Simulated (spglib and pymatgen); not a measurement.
An unreduced description of a crystal follows.

```yaml
crystal:
  lattice:
    - [-1.72326, -3.04180, -9.33202]
    - [9.23111, 2.71756, -2.59042]
    - [-5.53267, -10.46766, -11.52896]
  atoms:
    - { symbol: As, position: [0.67990, 0.41985, 0.97464] }
    - { symbol: As, position: [0.78190, 0.89435, 0.92364] }
    - { symbol: As, position: [0.20540, 0.89435, 0.97464] }
    - { symbol: As, position: [0.25640, 0.36885, 0.92364] }
    - { symbol: Cu, position: [0.18460, 0.07645, 0.81334] }
    - { symbol: Cu, position: [0.91300, 0.89435, 0.44914] }
    - { symbol: Cu, position: [0.23090, 0.14435, 0.44914] }
    - { symbol: Cu, position: [0.54880, 0.89435, 0.44914] }
    - { symbol: Cu, position: [0.98090, 0.64435, 0.94914] }
    - { symbol: Cu, position: [0.48090, 0.14435, 0.94914] }
    - { symbol: Cu, position: [0.73090, 0.71225, 0.44914] }
    - { symbol: Cu, position: [0.98090, 0.39435, 0.44914] }
    - { symbol: Cu, position: [0.27720, 0.71225, 0.08494] }
    - { symbol: Cu, position: [0.73090, 0.07645, 0.44914] }
    - { symbol: Cu, position: [0.48090, 0.39435, 0.44914] }
    - { symbol: Cu, position: [0.23090, 0.64435, 0.44914] }
    - { symbol: S, position: [0.50292, 0.65572, 0.67712] }
    - { symbol: S, position: [0.67477, 0.42774, 0.74390] }
    - { symbol: S, position: [0.72025, 0.66637, 0.22116] }
    - { symbol: S, position: [0.03631, 0.12233, 0.67712] }
    - { symbol: S, position: [0.27494, 0.36096, 0.67712] }
    - { symbol: S, position: [0.90275, 0.65572, 0.74390] }
    - { symbol: S, position: [0.95888, 0.42774, 0.22116] }
    - { symbol: S, position: [0.55905, 0.36096, 0.15438] }
    - { symbol: S, position: [0.74155, 0.89435, 0.67712] }
    - { symbol: S, position: [0.42549, 0.89435, 0.22116] }
    - { symbol: S, position: [0.18686, 0.13298, 0.22116] }
    - { symbol: S, position: [0.78703, 0.13298, 0.15438] }
```

Problem. Reduce this cell to its standard setting and name the space group.

Solution. Cubic, point group -43m, Pearson symbol cI56; the primitive cell holds 28 atoms. Sites, in one of the equivalent choices of origin:

Space group I-43m (No. 217); a = 9.9654 Å, b = 9.9654 Å, c = 9.9654 Å, α = 90.00°, β = 90.00°, γ = 90.00°

```tsv
atom	site	symmetry	x	y	z
Cu	12d	-4..	0.0000	0.2500	0.5000
Cu	12e	2.mm	0.0000	0.0000	0.1821
As	8c	.3m	0.2627	0.2627	0.2627
S	24g	..m	0.1140	0.1140	0.3526
```

Coordinates from mp-504884 of the Materials Project (computed, not measured). Analysis: spglib and pymatgen, 0.01 Å.
